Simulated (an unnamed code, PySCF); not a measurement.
Process, species as SMILES: C=C1CC1 + 4 C (CH4) → C=C (C2H4) [ethene] + 3 CC (C2H6)
Structures are relaxed separately at B3LYP-D3(BJ)/def2-TZVP in the unnamed code.

Quantity: bond separation energy (electronic energy difference), in kJ/mol. Cores are frozen in the correlated levels unless marked. Spin-orbit coupling is left out. Non-relativistic unless marked X2C. Basis-set limits of correlation are two-point, X^-3; Hartree-Fock from the larger set. The bracket is a focal-point correction in the basis named.

```json
[
 {"level": "HF/STO-3G", "program": "unnamed code", "bond separation energy (kJ/mol)": "-193.8"},
 {"level": "RI-HF/cc-pVQZ", "program": "unnamed code", "bond separation energy (kJ/mol)": "-124.5"},
 {"level": "PBE-D4/def2-TZVPD", "program": "unnamed code + dftd4", "bond separation energy (kJ/mol)": "-100.1"},
 {"level": "BLYP/def2-TZVPD", "program": "unnamed code", "bond separation energy (kJ/mol)": "-94.3"},
 {"level": "r2SCAN/def2-TZVPD", "program": "unnamed code", "bond separation energy (kJ/mol)": "-102.3"},
 {"level": "B3LYP-D3(BJ)/def2-TZVPD", "program": "unnamed code + dftd3", "bond separation energy (kJ/mol)": "-110.9"},
 {"level": "TPSSh-D3(BJ)/def2-TZVPD", "program": "PySCF + dftd3", "bond separation energy (kJ/mol)": "-102.3"}
]
```

Task: Predict the RI-MP2/CBS(cc-pVTZ,cc-pVQZ)+[CCSD(T)-MP2]/cc-pVTZ result (unnamed code).

Result: -118.4 kJ/mol, so TPSSh-D3(BJ)/def2-TZVPD differs from it by 16.1 kJ/mol.
